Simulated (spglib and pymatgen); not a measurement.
```
CELL_PARAMETERS angstrom
      3.79942     2.19360     7.52330
     -3.79942     2.19360     7.52330
      0.00000    -4.38720     7.52330
ATOMIC_POSITIONS crystal
  K  0.62097 0.62097 0.62097
  K  0.37903 0.37903 0.37903
  K  0.19252 0.19252 0.19252
  K  0.80748 0.80748 0.80748
  Ru 0.00000 0.00000 0.00000
  N  0.30760 0.92739 0.92803
  N  0.69240 0.07261 0.07197
  N  0.92803 0.30760 0.92739
  N  0.07197 0.69240 0.07261
  N  0.92739 0.92803 0.30760
  N  0.07261 0.07197 0.69240
  O  0.85796 0.06812 0.36717
  O  0.14204 0.93188 0.63283
  O  0.36717 0.85796 0.06812
  O  0.63283 0.14204 0.93188
  O  0.06812 0.36717 0.85796
  O  0.93188 0.63283 0.14204
  O  0.04330 0.26056 0.55762
  O  0.95670 0.73944 0.44238
  O  0.55762 0.04330 0.26056
  O  0.44238 0.95670 0.73944
  O  0.26056 0.55762 0.04330
  O  0.73944 0.44238 0.95670
```

Problem. Write the same structure as an XYZ file.

Solution. 
```xyz
23
Lattice="3.7994 2.1936 7.5233 -3.7994 2.1936 7.5233 0.0000 -4.3872 7.5233" Properties=species:S:1:pos:R:3 pbc="T T T"
K      0.0000     0.0000    14.0153
K      0.0000     0.0000     8.5546
K      0.0000     0.0000     4.3452
K      0.0000     0.0000    18.2247
Ru     3.7994     2.1936     7.5233
N     -2.3548    -1.3624    16.2730
N      2.3548     1.3624     6.2968
N      2.3573    -1.3582    16.2730
N     -2.3573     1.3582     6.2968
N     -0.0024     2.7205    16.2730
N      0.0024    -2.7205     6.2968
O      3.0009     0.4206     9.7295
O     -3.0009    -0.4206    12.8404
O     -1.8647     2.3886     9.7295
O      1.8647    -2.3886    12.8404
O     -1.1362    -2.8092     9.7295
O      1.1362     2.8092    12.8404
O     -0.8255    -1.7798     6.4812
O      0.8255     1.7798    16.0887
O      1.9541     0.1750     6.4812
O     -1.9541    -0.1750    16.0887
O     -1.1287     1.6048     6.4812
O      1.1287    -1.6048    16.0887
```

The structure is the DFT-relaxed one (GGA, GGA+U or r2SCAN) of Materials Project entry mp-557385. Worked out with spglib and pymatgen to 0.01 Å.
